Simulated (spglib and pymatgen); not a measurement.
## RbEuPO4 in Pnma

Space group Pnma (No. 62); a = 7.710 Å, b = 5.530 Å, c = 10.429 Å, α = β = γ = 90.00°

| atom | site | symmetry | x | y | z |
|---|---|---|---|---|---|
| Rb | 4c | .m. | 0.1423 | 0.2500 | 0.5693 |
| Eu | 4c | .m. | 0.0341 | 0.2500 | 0.1737 |
| P | 4c | .m. | 0.2028 | 0.2500 | 0.8931 |
| O | 4c | .m. | 0.2934 | 0.2500 | 0.0272 |
| O | 4c | .m. | 0.0029 | 0.2500 | 0.9174 |
| O | 8d | 1 | 0.2472 | 0.5169 | 0.3171 |

All P atoms are moved by 0.15 Å along [001], the rest is kept.

### Question
Which space group has the crystal after this change?

### Answer
Orthorhombic, point group mm2 (order 4, from 8), Pearson symbol oP28. Geometry alone; nothing is said of energy. Sites in one of the equivalent settings:

Space group Pmn2₁ (No. 31); a = 5.5297 Å, b = 7.7100 Å, c = 10.4287 Å, α = 90.00°, β = 90.00°, γ = 90.00°

```tsv
atom	site	symmetry	x	y	z
Rb	2a	m..	0.5000	0.1077	0.0693
Rb	2a	m..	0.0000	0.3923	0.9307
Eu	2a	m..	0.0000	0.7841	0.1737
Eu	2a	m..	0.0000	0.2841	0.3263
P	2a	m..	0.0000	0.4528	0.5925
P	2a	m..	0.5000	0.0472	0.3788
O	2a	m..	0.0000	0.0434	0.0272
O	2a	m..	0.0000	0.5434	0.4728
O	2a	m..	0.5000	0.2471	0.4174
O	2a	m..	0.0000	0.2529	0.5826
O	4b	1	0.2669	0.4972	0.1829
O	4b	1	0.2331	0.0028	0.8171
```

The structure is the DFT-relaxed one (GGA, GGA+U or r2SCAN) of Materials Project entry mp-18169. Analysis: spglib and pymatgen, 0.01 Å.
